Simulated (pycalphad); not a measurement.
CALPHAD calculation (pycalphad, COST 507 light-alloy database (1999)), 1 atm. These are 1990s assessments: newer ones move some temperatures and phases. Diffusion is slow at the low end, where real alloys seldom reach equilibrium.

**Zn-0.92Cu (at.%): equilibrium cooling sequence**

```tsv
T (°C)	phases above	phases below
420.6	liquid	hcp (Zn) + liquid
420.5	hcp (Zn) + liquid	hcp (Zn)
259.9	hcp (Zn)	hcp + hcp (Zn)
```

Changes were sought between steps of 25 K, so a narrower field can be missed.

In Cu-Zn the hcp model also describes the ε phase near CuZn₄.
